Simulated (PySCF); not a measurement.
Gas-phase reaction: 2 SiH2F2 + 2 SiHCl = 2 SiH2Cl + SiF4 + SiH2

Energies from PySCF (xtb for GFN2), thermal terms from the rigid-rotor harmonic-oscillator model, ideal gas at 1 bar. 6-31G* has spherical d functions here. Open shells (unrestricted): SiH2Cl (multiplicity 2); the rest are closed-shell singlets. GFN2 has no spin-polarisation term. SiHCl, SiH2Cl: computed as isolated molecules; such fragments, hydroxides, amides, oligomers or adducts are transient or little studied in the gas. The harmonic model lacks anharmonicity and excited electronic states, which grow with temperature; levels with a mode under 35 cm⁻¹ are left out.

ΔH° and ΔS° at 298 K: GFN2-xTB 297 kJ, -8 J/K; HF/6-31G* 70 kJ, -13 J/K; PBE/def2-SVP 134 kJ, -11 J/K.

**Question.** With the heat capacities included, give log10 K (1 bar) at 800, 1400, 1600, 1800, 2500 K from GFN2-xTB, HF/6-31G*, PBE/def2-SVP.

**Answer.** 
```
T (K)  GFN2-xTB  HF/6-31G*  PBE/def2-SVP
-----  --------  ---------  ------------
800       -19.7       -5.1          -9.2
1400      -11.3       -2.9          -5.3
1600       -9.9       -2.6          -4.6
1800       -8.8       -2.3          -4.1
2500       -6.4       -1.7          -3.0
```
